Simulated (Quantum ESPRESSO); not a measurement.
**Convergence study of the SCF threshold for AlN (P3m1, 4 atoms in the cell)**

```
CELL_PARAMETERS angstrom
      1.54723    -2.67987     0.00000
      1.54723     2.67987     0.00000
      0.00000     0.00000     4.95510
ATOMIC_POSITIONS crystal
  Al 0.66667 0.33333 0.51009
  Al 0.33333 0.66667 0.00000
  N  0.66667 0.33333 0.88200
  N  0.33333 0.66667 0.38200
```

Computed with PBE, PseudoDojo standard norm-conserving (PBE) pseudopotentials (plane waves; Quantum ESPRESSO).

Base settings: ecutwfc = 85 Ry; occupations = smearing; smearing = fermi-dirac; degauss = 0.0036749 Ry; potentials = {Al: Al.upf, N: N.upf}; K_POINTS = automatic 8 8 4 0 0 0; conv_thr = 1e-10 Ry; mixing_beta = 0.7.

The mesh stays at the base's, so the ladder's end is converged at best in this setting alone.

Only quantities that move along the ladder and can be compared are tabulated.

The count of work is k-points × plane waves × bands × iterations; it is no time. 

The starting cell has typed, rounded lattice constants, without a prior relaxation at this level. Its lattice was rescaled by up to half a per cent. One atom was moved a little off its site on purpose. In the base run, with a pressure of about 7 GPa the cell is away from its equilibrium volume at this level. In the base run, forces exceed 1 eV/Å.

| conv_thr | free energy less the last step's (meV/atom) | pressure (GPa) | largest difference of a force vector from the last step's (eV/Å) | gap on the mesh (eV) | count of work / last |
|---|---|---|---|---|---|
| 0.0073 Ry | 6.35 | 14.01 | 0.137 | 4.466 | 0.25 |
| 0.00073 Ry | 0.91 | 9.79 | 0.007 | 4.422 | 0.35 |
| 7.3e-05 Ry | 0.04 | 7.72 | 0.013 | 4.404 | 0.40 |
| 7.3e-06 Ry | 0.01 | 7.06 | 0.002 | 4.401 | 0.50 |
| 7.3e-07 Ry | 0.00 | 7.25 | 0.001 | 4.403 | 0.55 |
| 7.3e-08 Ry | 0.00 | 7.25 | 0.001 | 4.403 | 0.55 |
| 7.3e-09 Ry | 0.00 | 7.26 | 0.000 | 4.403 | 0.65 |
| 7.3e-10 Ry | 0.00 | 7.26 | 0.000 | 4.403 | 0.75 |
| 1e-10 Ry | 0.00 | 7.26 | 0.000 | 4.403 | 0.80 |
| 7.3e-12 Ry | 0.00 | 7.26 | 0.000 | 4.403 | 0.85 |
| 7.3e-14 Ry | 0.00 | 7.26 | 0.000 | 4.403 | 1.0 |

Coarsest conv_thr that holds the free energy within 2 meV/atom of the last step, with all finer ones: 0.00073 Ry, at 0.35 of the last step's count of work; the step before is off by 6.4 meV/atom.

Coarsest conv_thr that holds the forces within 0.02 eV/Å of the last step, with all finer ones: 0.00073 Ry, at 0.35 of the last step's count of work; the step before is off by 0.14 eV/Å.

Coarsest conv_thr that holds the gap on the mesh within 0.05 eV of the last step, with all finer ones: 0.00073 Ry, at 0.35 of the last step's count of work; the step before is off by 0.063 eV.
